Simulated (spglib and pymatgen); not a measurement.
## Hf(FeGe)6 in P6/mmm

```cif
data_Fe6Ge6Hf
_chemical_formula_sum 'Hf1 Fe6 Ge6'
_space_group_name_H-M_alt 'P6/mmm'
_space_group_IT_number 191
_space_group_name_Hall '-P 6 2'
_cell_length_a 5.04743
_cell_length_b 5.04743
_cell_length_c 8.14786
_cell_angle_alpha 90.000
_cell_angle_beta 90.000
_cell_angle_gamma 120.000
loop_
_atom_site_label
_atom_site_type_symbol
_atom_site_symmetry_multiplicity
_atom_site_Wyckoff_symbol
_atom_site_fract_x
_atom_site_fract_y
_atom_site_fract_z
_atom_site_occupancy
Hf1 Hf 1 a 0.00000 0.00000 0.00000 1
Fe1 Fe 6 i 0.50000 0.50000 0.24908 1
Ge1 Ge 2 e 0.00000 0.00000 0.34224 1
Ge2 Ge 2 c 0.33333 0.66667 0.00000 1
Ge3 Ge 2 d 0.33333 0.66667 0.50000 1
```

What layers does a cut along (100) meet, and what is the surface unit cell?

Surface mesh 5.047 Å × 8.148 Å, angle 90.0°, area 41.13 Å². The stacking repeats (up to a lateral shift) every 4.371 Å. Layers (atoms within 0.1 Å grouped), per mesh:

| layer | height (Å) | atoms | gap to next (Å) |
|---|---|---|---|
| 1 | 0.00 | Fe2 Ge2 Hf | 1.46 |
| 2 | 1.46 | Ge2 | 0.73 |
| 3 | 2.19 | Fe4 | 0.73 |
| 4 | 2.91 | Ge2 | 1.46 |

Structure: Materials Project mp-19725, relaxed with DFT. By spglib and pymatgen, symprec 0.01 Å.
